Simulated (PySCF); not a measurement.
Gas-phase reaction: 3 Ga(CH3)3 → 3 GaH + 6 CH3 + C3H6 (cyclic)

Method: PySCF energies plus ideal-gas RRHO corrections (1 bar). † marks an energy on the PBE0/def2-TZVP geometry and frequencies. MP2 freezes the core. Open shells (unrestricted): CH3 (multiplicity 2); the rest are closed-shell singlets. Ga: all electrons, no relativistic terms. GaH: computed as isolated molecules; such fragments, hydroxides, amides, oligomers or adducts are transient or little studied in the gas. MP2 isn't extrapolated to the basis-set limit.

HF/def2-TZVP† gives ΔH°(298 K) = 1078 kJ.

Task: What do MP2/def2-TZVPP†, PBE0/def2-SVP†, PBE0/def2-QZVP† give?

Result: MP2/def2-TZVPP†: 1762 kJ; PBE0/def2-SVP†: 1614 kJ; PBE0/def2-QZVP†: 1593 kJ. For scale, ΔH°(298 K) is 1078 kJ at this level, 1624 kJ at ωB97M-V/def2-TZVP†, and runs from 1078 to 1955 kJ over the 18 levels computed.
